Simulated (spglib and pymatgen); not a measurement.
# La$_{12}$Fe$_{2}$I$_{17}$ in P-1

Space group P-1 (No. 2); a = 9.8919 Å, b = 11.9819 Å, c = 12.1583 Å, α = 73.58°, β = 74.84°, γ = 67.24°

```tsv
atom	site	symmetry	x	y	z
La	2i	1	0.4505	0.4783	0.3298
La	2i	1	0.4377	0.3274	0.0011
La	2i	1	0.2963	0.0031	0.0812
La	2i	1	0.1590	0.7169	0.1540
La	2i	1	0.4243	0.2378	0.7332
La	2i	1	0.1674	0.8148	0.4234
Fe	2i	1	0.3609	0.7331	0.2135
I	2i	1	0.0559	0.1068	0.3148
I	2i	1	0.5403	0.0588	0.1825
I	2i	1	0.5716	0.1724	0.4727
I	2i	1	0.1387	0.3107	0.9500
I	2i	1	0.2093	0.4167	0.2502
I	2i	1	0.6938	0.3651	0.1078
I	2i	1	0.2517	0.5254	0.5900
I	2i	1	0.1162	0.2158	0.6305
I	1a	-1	0.0000	0.0000	0.0000
```

Task: Expand the sites to the full conventional cell.

Result: 31 atoms, in fractional coordinates:

```tsv
atom	x	y	z
La	0.4505	0.4783	0.3298
La	0.5495	0.5217	0.6702
La	0.4377	0.3274	0.0011
La	0.5623	0.6726	0.9989
La	0.2963	0.0031	0.0812
La	0.7037	0.9969	0.9188
La	0.1590	0.7169	0.1540
La	0.8410	0.2831	0.8460
La	0.4243	0.2378	0.7332
La	0.5757	0.7622	0.2668
La	0.1674	0.8148	0.4234
La	0.8326	0.1852	0.5766
Fe	0.3609	0.7331	0.2135
Fe	0.6391	0.2669	0.7865
I	0.0559	0.1068	0.3148
I	0.9441	0.8932	0.6852
I	0.4597	0.9412	0.8175
I	0.5403	0.0588	0.1825
I	0.4284	0.8276	0.5273
I	0.5716	0.1724	0.4727
I	0.1387	0.3107	0.9500
I	0.8613	0.6893	0.0500
I	0.2093	0.4167	0.2502
I	0.7907	0.5833	0.7498
I	0.3062	0.6349	0.8922
I	0.6938	0.3651	0.1078
I	0.2517	0.5254	0.5900
I	0.7483	0.4746	0.4100
I	0.1162	0.2158	0.6305
I	0.8838	0.7842	0.3695
I	0.0000	0.0000	0.0000
```

The structure is the DFT-relaxed one (GGA, GGA+U or r2SCAN) of Materials Project entry mp-570039. Worked out with spglib and pymatgen to 0.01 Å.
